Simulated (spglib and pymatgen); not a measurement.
Simulated powder pattern, Fe Kα, λ = 1.93735 Å (kinematic, ideal powder, no thermal factors, no anomalous dispersion; the 14 strongest lines at most, above 1 %, up to 2θ = 90°):

```csv
2θ (°),I/Imax (%)
18.91,22
21.28,9.3
34.52,100
38.36,21
43.34,51
55.57,16
59.05,12
59.99,26
60.37,21
62.59,7.8
66.20,10
69.54,9.3
79.84,7.5
80.17,12
```

Task: Pick the candidate that matches the pattern.
A) SrGa4Au3, P4/mmm (No. 123), a = b = 4.3684 Å, c = 8.6649 Å, α = β = γ = 90.00°
B) Sr4GaSn3, Pmm2 (No. 25), a = 4.5992 Å, b = 4.9866 Å, c = 12.1183 Å, α = β = γ = 90.00°
C) Sr11Ga4Sn3, Fm-3m (No. 225), a = b = c = 17.3163 Å, α = β = γ = 90.00°
D) Sr(GaTe2)2, I422 (No. 97), a = b = 8.3399 Å, c = 6.7507 Å, α = β = γ = 90.00°

Result: D, Sr(GaTe2)2, I422 (No. 97), a = b = 8.3399 Å, c = 6.7507 Å, α = β = γ = 90.00°

Other candidates: Sr4GaSn3, DFT-relaxed, Materials Project mp-1218328; SrGa4Au3, DFT-relaxed, Materials Project mp-1208621; Sr11Ga4Sn3, DFT-relaxed, Materials Project mp-567959.

Coordinates from mp-33880 of the Materials Project (computed, not measured). Worked out with spglib and pymatgen to 0.01 Å.
